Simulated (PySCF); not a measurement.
C2HF4, multiplicity 2. Atoms are numbered in the order given.

```xyz
7

F      1.1933    -1.3575    -0.3686
C      0.7169    -0.1210    -0.3533
F      1.3802     0.6536     0.4843
C     -0.7841    -0.0345    -0.2781
F     -1.2165    -0.3356     0.9780
F     -1.1740     1.2256    -0.5629
H     -1.2441    -0.7425    -0.9887
```
Charge 0, spin multiplicity 2.

The structure is a stationary point at B3LYP-D3(BJ)/def2-SVP. The isomer is the one that the SMILES or the coordinates give; other isomers of the formula were not compared. The values are those of a single conformer.

Method: PySCF 2.14.0 with TDA-CAM-B3LYP/def2-SVPD.

Vertical excitations. The molecule is in vacuum.

```tsv
state	energy (eV)	λ (nm)	f	main pairs
root 1	6.31	196	0.003	β HOMO→LUMO 91 %
root 2	6.83	182	0.020	α HOMO→LUMO 82 %
root 3	7.19	172	0.011	α HOMO→LUMO+1 65 %, α HOMO→LUMO+2 10 %
root 4	7.91	157	0.000	β HOMO−4→LUMO 44 %, β HOMO−3→LUMO 35 %, β HOMO−2→LUMO 12 %
root 5	8.03	154	0.018	α HOMO→LUMO+2 57 %, α HOMO→LUMO+3 11 %, α HOMO→LUMO+1 10 %
root 6	8.26	150	0.005	β HOMO−2→LUMO 62 %
root 7	8.48	146	0.011	α HOMO→LUMO+3 33 %, β HOMO−1→LUMO 40 %, β HOMO−5→LUMO 12 %
root 8	8.51	146	0.025	α HOMO→LUMO+3 38 %, α HOMO→LUMO+2 10 %, β HOMO−5→LUMO 18 %, β HOMO−1→LUMO 15 %, β HOMO−2→LUMO 7 %
root 9	8.60	144	0.019	β HOMO−5→LUMO 47 %, β HOMO−1→LUMO 33 %
root 10	9.10	136	0.006	β HOMO−4→LUMO 40 %, β HOMO−3→LUMO 40 %, β HOMO−5→LUMO 14 %
```
Unrestricted roots are not spin-pure.
